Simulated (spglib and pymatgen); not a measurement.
## Cd2SnGeAs4: one structure

Cd2SnGeAs4: tetragonal, a = 6.1491 Å, b = 6.1491 Å, c = 11.8219 Å, α = 90.00°, β = 90.00°, γ = 90.00°.

Q: Give the spacings of the planes (213) and (201) and the angle between them.

A: d(213) = 2.255 Å, d(201) = 2.976 Å, angle between normals 31.4°; both lie in the zone [1 4 -2].

Q: Give the spacings of the planes (313) and (321) and the angle between them.

A: d(313) = 1.744 Å, d(321) = 1.688 Å, angle between normals 23.1°; both lie in the zone [-5 6 3].

Q: Compute d for (3 1 -1) and (320) and their interplanar angle.

A: d(3 1 -1) = 1.919 Å, d(320) = 1.705 Å, angle between normals 17.8°; both lie in the zone [2 -3 3].

The structure is the DFT-relaxed one (GGA, GGA+U or r2SCAN) of Materials Project entry mp-1226967. (spglib and pymatgen; tolerance 0.01 Å.)
